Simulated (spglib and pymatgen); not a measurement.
Simulated powder pattern, Cu Kα, λ = 1.54184 Å (kinematic, ideal powder, no thermal factors, no anomalous dispersion; the 14 strongest lines at most, above 1 %, up to 2θ = 90°):

| 2θ (°) | I/Imax (%) |
|---|---|
| 13.24 | 87 |
| 13.91 | 35 |
| 17.84 | 100 |
| 18.69 | 44 |
| 18.82 | 50 |
| 22.33 | 71 |
| 24.74 | 26 |
| 27.45 | 28 |
| 28.03 | 33 |
| 30.63 | 52 |
| 31.39 | 48 |
| 39.54 | 62 |
| 47.58 | 48 |
| 49.01 | 29 |

### Question
Which structure gives this pattern?
(A) Cd(GaCl4)2, Pc (No. 7), a = 7.1247 Å, b = 6.7108 Å, c = 13.0044 Å, α = γ = 90.00°, β = 92.40°
(B) RbCuCl3, Pbcn (No. 60), a = 7.0464 Å, b = 11.8080 Å, c = 6.2272 Å, α = β = γ = 90.00°
(C) Ga2CuCl8, P2₁/c (No. 14), a = 6.7045 Å, b = 7.4347 Å, c = 12.3721 Å, α = γ = 90.00°, β = 94.34°
(D) NaGaCl4, P2₁2₁2₁ (No. 19), a = 6.1762 Å, b = 9.8033 Å, c = 10.2620 Å, α = β = γ = 90.00°

### Answer
C, Ga2CuCl8, P2₁/c (No. 14), a = 6.7045 Å, b = 7.4347 Å, c = 12.3721 Å, α = γ = 90.00°, β = 94.34°

Other candidates: RbCuCl3, DFT-relaxed, Materials Project mp-23055; Cd(GaCl4)2, DFT-relaxed, Materials Project mp-1213982; NaGaCl4, DFT-relaxed, Materials Project mp-1190761.

Coordinates from mp-29300 of the Materials Project (computed, not measured). Worked out with spglib and pymatgen to 0.01 Å.
